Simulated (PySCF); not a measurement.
Gas-phase reaction: 2 GeCl2 + 2 H = GeH2 + GeCl4

Energies from PySCF, thermal terms from the rigid-rotor harmonic-oscillator model, ideal gas at 1 bar. † marks an energy on the PBE0/def2-TZVP geometry and frequencies; other levels use their own. 6-31G* has spherical d functions here. Open shells (unrestricted): H (multiplicity 2); the rest are closed-shell singlets. B3LYP is the form with VWN-RPA correlation. Ge: all electrons, no relativistic terms. GeH2: computed as isolated molecules; such fragments, hydroxides, amides, oligomers or adducts are transient or little studied in the gas. The harmonic model lacks anharmonicity and excited electronic states, which grow with temperature; levels with a mode under 35 cm⁻¹ are left out.

ΔH° and ΔS° at 298 K: B3LYP/6-31G* -310 kJ, -251 J/K; B3LYP/def2-TZVP† -319 kJ, -251 J/K; BLYP/def2-TZVP† -282 kJ, -251 J/K.

With the heat capacities included, give log10 K (1 bar) at 600, 800, 1600, 1800, 2500 K from B3LYP/6-31G*, B3LYP/def2-TZVP†, BLYP/def2-TZVP†.


```tsv
T (K)	B3LYP/6-31G*	B3LYP/def2-TZVP†	BLYP/def2-TZVP†
600	13.8	14.5	11.3
800	6.9	7.5	5.1
1600	-3.4	-3.1	-4.3
1800	-4.5	-4.3	-5.3
2500	-7.1	-6.9	-7.7
```
